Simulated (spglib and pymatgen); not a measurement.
This cell was written in a non-standard basis with a shifted origin.

```xyz
6
Lattice="-7.6340 0.0000 0.0000 -3.8170 -3.8170 0.0000 7.6340 3.8170 3.8170" Properties=species:S:1:pos:R:3 pbc="T T T"
Er    -3.8733    -1.5118     0.1066
In    -1.9648     0.3967     2.0151
Pt    -8.6419    -2.4633     1.0581
Pt     0.8952     1.3537     2.9720
Pt    -6.7387    -0.5602     1.0581
Pt    -4.8249    -0.5602     2.9720
```

**Question.** Determine the space group and list the independent atoms.

**Answer.** Cubic, point group -43m, Pearson symbol cF24; the primitive cell holds 6 atoms. Sites, in one of the equivalent choices of origin:

Space group F-43m (No. 216); a = b = c = 7.6340 Å, α = β = γ = 90.00°

```csv
atom,site,symmetry,x,y,z
Er,4a,-43m,0.0000,0.0000,0.0000
In,4d,-43m,0.7500,0.7500,0.7500
Pt,16e,.3m,0.3754,0.3754,0.3754
```

Coordinates from mp-1080382 of the Materials Project (computed, not measured). Analysis: spglib and pymatgen, 0.01 Å.
